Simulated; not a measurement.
H4Si2, SMILES `[SiH2]=[SiH2]` (lower singlet) (charge 0, multiplicity 1). This singlet lies 1.08 eV below the relaxed triplet at the level composite: frozen-core CCSD(T) with HF/cc-pVQZ and the correlation energy extrapolated as X^-3 from cc-pVTZ and cc-pVQZ, plus CCSDT(Q) minus CCSD(T) in cc-pVDZ // B3LYP-D3(BJ)/def2-TZVP.

All values below come from an electronic-structure code with r2SCAN0/cc-pVTZ // B3LYP-D3(BJ)/def2-TZVP.

Input for the program:
```yaml
crystal:
  periodic: [false, false, false]
  atoms:
    - { symbol: Si, position_ang: [1.076071, -0.083147, -0.026164] }
    - { symbol: Si, position_ang: [-1.07606, 0.08313, 0.026164] }
    - { symbol: H, position_ang: [1.850841, 0.193051, 1.202558] }
    - { symbol: H, position_ang: [1.800252, 0.311231, -1.253496] }
    - { symbol: H, position_ang: [-1.800258, -0.311224, 1.253496] }
    - { symbol: H, position_ang: [-1.850846, -0.19304, -1.202556] }
basis:
  gaussian: { orbitals: cc-pVTZ }
hamiltonian:
  xc: r2scan0
```

Output:

```
Functional definition: r2SCAN0
808 factors; their error is unknown
mean field evaluation 1: about -15816.8512 eV, gradient 9.4e0 eV
mean field evaluation 2: about -15817.0988 eV, gradient 4.9e0 eV
mean field evaluation 4: about -15817.1793 eV, gradient 1.3e-1 eV
mean field evaluation 8: about -15817.2413 eV, gradient 1.9e-2 eV
mean field -15817.24126695 eV, -581.2728952491 hartree, gradient 5.0e-5 eV, S^2 0.000000; 0 other end points of the search recorded, 0 dependent functions left out
reference -15817.24127562 eV, -581.2728955679 hartree; 16, 16 occupied and 108, 108 virtual orbitals, 808 factors
Total energy: -15817.24127562 eV, -581.2728955679 hartree
```
